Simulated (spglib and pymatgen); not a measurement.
Total pair distribution g(r) of the ideal crystal, all pairs weighted alike, broadened by a Gaussian of σ = 0.08 Å:

```csv
r (Å),g(r)
2.0,0.00
2.1,0.01
2.2,0.25
2.3,1.43
2.4,1.75
2.5,1.06
2.6,1.58
2.7,0.80
2.8,0.09
2.9,0.00
3.0,0.00
3.1,0.12
3.2,0.73
3.3,0.90
3.4,0.31
3.5,0.83
3.6,2.65
3.7,2.65
3.8,1.30
3.9,1.59
4.0,1.64
4.1,2.20
4.2,2.99
4.3,1.78
4.4,0.82
4.5,0.27
4.6,0.30
4.7,0.86
4.8,1.16
4.9,0.95
5.0,0.53
5.1,0.61
5.2,0.67
5.3,0.39
5.4,0.39
5.5,0.17
5.6,0.08
5.7,0.32
5.8,0.79
5.9,1.82
6.0,2.01
```

Q: To which candidate does the pair distribution belong?
(A) SiHg4S6, Cc (No. 9), a = 12.6687 Å, b = 7.2782 Å, c = 12.6797 Å, α = γ = 90.00°, β = 110.33°
(B) Cs2Hg3S4, Ibam (No. 72), a = 6.3454 Å, b = 11.7857 Å, c = 14.5744 Å, α = β = γ = 90.00°
(C) Hg4GeS6, Cc (No. 9), a = 12.6088 Å, b = 7.3921 Å, c = 12.7266 Å, α = γ = 90.00°, β = 109.89°
(D) Hg3(SI)2, Imma (No. 74), a = 9.9066 Å, b = 19.1655 Å, c = 9.6620 Å, α = β = γ = 90.00°

A: B, Cs2Hg3S4, Ibam (No. 72), a = 6.3454 Å, b = 11.7857 Å, c = 14.5744 Å, α = β = γ = 90.00°

Other candidates: Hg4GeS6, DFT-relaxed, Materials Project mp-1190220; Hg3(SI)2, DFT-relaxed, Materials Project mp-29956; SiHg4S6, DFT-relaxed, Materials Project mp-17948.

Structure: Materials Project mp-1105419, relaxed with DFT. Analysis: spglib and pymatgen, 0.01 Å.
